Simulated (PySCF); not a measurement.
Gas-phase reaction: Te(CH3)2 + C2H6 = H2Te + 2 C2H5

Energies from PySCF (xtb for GFN2), thermal terms from the rigid-rotor harmonic-oscillator model, ideal gas at 1 bar. S°(298 K) at PBE0/def2-TZVP differs from the NASA 1993 table for C2H5 (+9 J/mol/K); whether the harmonic model or the table's entry is off was not settled. † marks an energy on the PBE0/def2-TZVP geometry and frequencies; other levels use their own. MP2 freezes the core. Open shells (unrestricted): C2H5 (multiplicity 2); the rest are closed-shell singlets. GFN2 has no spin-polarisation term. Te: scalar-relativistic def2 core potential, no spin-orbit coupling. MP2 isn't extrapolated to the basis-set limit; its ΔH°(298 K) is 354.9 kJ in def2-SVP and 392.3 kJ in def2-TZVPP. The harmonic model lacks anharmonicity and excited electronic states, which grow with temperature; levels with a mode under 35 cm⁻¹ are left out. Internal rotation in C2H6, C2H5 is treated as a harmonic vibration of one conformer, which makes the entropy rough. Soft modes under 120 cm⁻¹ make the harmonic entropy rough for Te(CH3)2.

| level | ΔE electronic, kJ | ΔH°(298 K), kJ | ΔS°(298 K), J/K | ΔG°(2000 K), kJ |
|---|---|---|---|---|
| BLYP/def2-TZVP† | 365 | 327 | 199 | -77 |
| GFN2-xTB | 450 | 408 | 203 | -8 |
| HF/def2-TZVP† | 263 | 225 | 199 | -179 |
| M06-2X/def2-TZVP† | 409 | 372 | 199 | -33 |
| MP2/def2-SVP† | 393 | 355 | 199 | -49 |
| PBE0/def2-QZVP† | 383 | 345 | 199 | -59 |
| PBE0/def2-SVP† | 373 | 335 | 199 | -69 |
| ωB97M-V/def2-TZVP† | 402 | 364 | 199 | -40 |
ΔH° is lowest at HF/def2-TZVP† and highest at GFN2-xTB. No reference value is set beside these.
